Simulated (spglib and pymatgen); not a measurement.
## CrB$_{2}$W: one structure

```yaml
crystal:
  lattice:
    - [3.00149, 0.00000, 0.00000]
    - [0.00000, 1.52891, 4.08321]
    - [0.00000, -1.52891, 4.08321]
  atoms:
    - { symbol: Cr, position: [0.00000, 0.14120, 0.14120] }
    - { symbol: B, position: [0.50000, 0.56553, 0.56553] }
    - { symbol: B, position: [0.00000, 0.44196, 0.44196] }
    - { symbol: W, position: [0.50000, 0.85131, 0.85131] }
```

Problem. Compute the reciprocal basis b1, b2, b3 (a_i·b_j = 2π δ_ij).

Solution. rows in 1/Å:
```
 2.0934   0.0000   0.0000
 0.0000   2.0548   0.7694
 0.0000  -2.0548   0.7694
```

Zone volume 6.619 Å⁻³.

Problem. Reduce the Γ-centred 11×11×11 Monkhorst–Pack mesh by symmetry and time reversal: how many points are left?

Solution. 216 of 1331.

Coordinates from mp-1226242 of the Materials Project (computed, not measured). By spglib and pymatgen, symprec 0.01 Å.
